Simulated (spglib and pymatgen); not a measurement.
## Er(BRh)$_{4}$: one structure

This cell was written in a non-standard basis with a shifted origin.

```yaml
crystal:
  lattice:
    - [3.77123, 3.77123, 7.45182]
    - [7.54246, 0.00000, 0.00000]
    - [0.00000, 7.54246, 0.00000]
  atoms:
    - { symbol: B, position: [0.46598, 0.08656, 0.58424] }
    - { symbol: B, position: [0.79454, 0.73076, 0.61148] }
    - { symbol: B, position: [0.29454, 0.17228, 0.16996] }
    - { symbol: B, position: [0.29454, 0.67228, 0.39384] }
    - { symbol: B, position: [0.79454, 0.23076, 0.45232] }
    - { symbol: B, position: [0.29454, 0.01312, 0.66996] }
    - { symbol: B, position: [0.96598, 0.86892, 0.86660] }
    - { symbol: B, position: [0.96598, 0.36892, 0.02576] }
    - { symbol: B, position: [0.29454, 0.51312, 0.89384] }
    - { symbol: B, position: [0.79454, 0.95464, 0.11148] }
    - { symbol: B, position: [0.96598, 0.14504, 0.52576] }
    - { symbol: B, position: [0.46598, 0.92740, 0.08424] }
    - { symbol: B, position: [0.46598, 0.42740, 0.30812] }
    - { symbol: B, position: [0.79454, 0.45464, 0.95232] }
    - { symbol: B, position: [0.46598, 0.58656, 0.80812] }
    - { symbol: B, position: [0.96598, 0.64504, 0.36660] }
    - { symbol: Er, position: [0.63026, 0.67484, 0.36404] }
    - { symbol: Er, position: [0.13026, 0.92484, 0.11404] }
    - { symbol: Er, position: [0.63026, 0.17484, 0.86404] }
    - { symbol: Er, position: [0.13026, 0.42484, 0.61404] }
    - { symbol: Rh, position: [0.25732, 0.24541, 0.89698] }
    - { symbol: Rh, position: [0.50320, 0.35427, 0.58110] }
    - { symbol: Rh, position: [0.25732, 0.47721, 0.20404] }
    - { symbol: Rh, position: [0.00320, 0.14190, 0.79347] }
    - { symbol: Rh, position: [0.75732, 0.26484, 0.18461] }
    - { symbol: Rh, position: [0.00320, 0.64190, 0.06167] }
    - { symbol: Rh, position: [0.00320, 0.33484, 0.29347] }
    - { symbol: Rh, position: [0.50320, 0.85427, 0.77404] }
    - { symbol: Rh, position: [0.50320, 0.12247, 0.27404] }
    - { symbol: Rh, position: [0.75732, 0.76484, 0.91641] }
    - { symbol: Rh, position: [0.25732, 0.74541, 0.70404] }
    - { symbol: Rh, position: [0.50320, 0.62247, 0.08110] }
    - { symbol: Rh, position: [0.75732, 0.95778, 0.41641] }
    - { symbol: Rh, position: [0.00320, 0.83484, 0.56167] }
    - { symbol: Rh, position: [0.75732, 0.45778, 0.68461] }
    - { symbol: Rh, position: [0.25732, 0.97721, 0.39698] }
```

### Question
Find the space group, the conventional cell and the occupied Wyckoff positions.

### Answer
Tetragonal, point group 4/mmm, Pearson symbol tI72; the primitive cell holds 36 atoms. Sites, in one of the equivalent choices of origin:

Space group I4₁/acd, origin choice 1 (No. 142); a = b = 7.542 Å, c = 14.904 Å, α = β = γ = 90.00°

```csv
atom,site,symmetry,x,y,z
Er,8b,2.22,0.0000,0.0000,0.2500
B,32g,1,0.1704,0.3619,0.1679
Rh,32g,1,0.1159,0.1535,0.0635
```

Structure: Materials Project mp-14481, relaxed with DFT. (spglib and pymatgen; tolerance 0.01 Å.)
